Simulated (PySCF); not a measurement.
Gas-phase reaction: 5 C3H6 (cyclic) ⇌ 3 CH4 + 3 C4H6 (butadiene)

Method: PySCF energies (xtb for GFN2) plus ideal-gas RRHO corrections (1 bar). 'Table' is the NASA 1993 thermochemical table (part measured, part estimated). † marks an energy on the PBE0/def2-TZVP geometry and frequencies; other levels use their own. MP2 and CCSD(T) freeze the core. All species are closed-shell singlets. MP2 isn't extrapolated to the basis-set limit; its ΔH°(298 K) is -75.0 kJ in def2-SVP and -101.6 kJ in def2-TZVPP. CCSD(T) isn't extrapolated to the basis-set limit; its ΔH°(298 K) is -137.3 kJ in def2-SVP and -156.3 kJ in def2-TZVPP. The harmonic model lacks anharmonicity and excited electronic states, which grow with temperature; levels with a mode under 35 cm⁻¹ are left out. Internal rotation in C4H6 (butadiene) is treated as a harmonic vibration of one conformer, which makes the entropy rough.

```tsv
level	ΔH°(298 K), kJ	minus table	ΔG°(2000 K), kJ
table	-160.3	-	-639.1
CCSD(T)/def2-SVP†	-137.3	23.0	-570.9
CCSD(T)/def2-TZVPP†	-156.3	4.0	-589.9
GFN2-xTB	119.0	279.3	-343.6
HF/def2-TZVP†	-209.8	-49.5	-643.3
MP2/def2-TZVPP†	-101.6	58.7	-535.1
PBE/def2-SVP	-82.5	77.8	-508.3
PBE0/def2-TZVP	-69.3	91.0	-502.8
```
